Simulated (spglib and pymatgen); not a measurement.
Ba5P9 structure problem

Space group Fdd2 (No. 43); a = 15.7844 Å, b = 19.1793 Å, c = 10.3848 Å, α = β = γ = 90.00°

```csv
atom,site,symmetry,x,y,z
Ba,16b,1,0.0136,0.1826,0.1796
Ba,8a,..2,0.0000,0.0000,0.4118
Ba,16b,1,0.2660,0.1408,0.0252
P,16b,1,0.0380,0.3225,0.0025
P,16b,1,0.1130,0.0279,0.1398
P,16b,1,0.3550,0.0098,0.1528
P,8a,..2,0.0000,0.0000,0.0268
P,16b,1,0.0988,0.1766,0.4687
```

Which reflections appear in the electron diffraction pattern down [011]?

one of each Friedel pair, out to 0.44 1/Å (kinematic intensities, thin crystal, no double diffraction; above 0.5 % of the strongest):

| hkl | g (1/Å) | d (Å) | I (%) |
|---|---|---|---|
| 0 2 -2 | 0.219 | 4.566 | 0.9 |
| 2 2 -2 | 0.253 | 3.952 | 0.7 |
| 2 -2 2 | 0.253 | 3.952 | 0.7 |
| 400 | 0.253 | 3.946 | 100 |
| 1 3 -3 | 0.335 | 2.989 | 53 |
| 1 -3 3 | 0.335 | 2.989 | 53 |
| 4 2 -2 | 0.335 | 2.986 | 78 |
| 4 -2 2 | 0.335 | 2.986 | 78 |
| 5 1 -1 | 0.335 | 2.984 | 7.1 |
| 5 -1 1 | 0.335 | 2.984 | 7.1 |
| 3 3 -3 | 0.380 | 2.635 | 10 |
| 3 -3 3 | 0.380 | 2.635 | 10 |
| 0 4 -4 | 0.438 | 2.283 | 48 |
| 6 2 -2 | 0.439 | 2.279 | 20 |
| 6 -2 2 | 0.439 | 2.279 | 20 |

Coordinates from mp-567378 of the Materials Project (computed, not measured). By spglib and pymatgen, symprec 0.01 Å.
